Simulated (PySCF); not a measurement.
Gas-phase reaction: In(CH₃)₃.NH₃ + C₃H₄ (propyne) → In(CH₃)₂NH₂ + C₄H₈ (isobutene)

Method: PySCF energies plus ideal-gas RRHO corrections (1 bar). † marks an energy on the PBE0/def2-TZVP geometry and frequencies. MP2 freezes the core. All species are closed-shell singlets. B3LYP is the form with VWN-RPA correlation. In: scalar-relativistic def2 core potential, no spin-orbit coupling. Adducts (In(CH₃)₃.NH₃) have no counterpoise correction, and HF, PBE, BLYP, B3LYP and PBE0 lack dispersion. In(CH₃)₃.NH₃, In(CH₃)₂NH₂: computed as isolated molecules; such fragments, hydroxides, amides, oligomers or adducts are transient or little studied in the gas. MP2 isn't extrapolated to the basis-set limit.

| level | ΔH°(298 K), kJ |
|---|---|
| B3LYP/def2-TZVP† | -123 |
| BLYP/def2-TZVP† | [?] |
| HF/def2-TZVP† | -118 |
| MP2/def2-SVP† | -108 |
| MP2/def2-TZVPP† | -109 |
| PBE/def2-TZVP† | [?] |
| PBE0/def2-SVP† | [?] |

Problem. Complete the blanks.

Solution. 
- BLYP/def2-TZVP†, ΔH°(298 K), kJ: -117
- PBE/def2-TZVP†, ΔH°(298 K), kJ: -132
- PBE0/def2-SVP†, ΔH°(298 K), kJ: -136
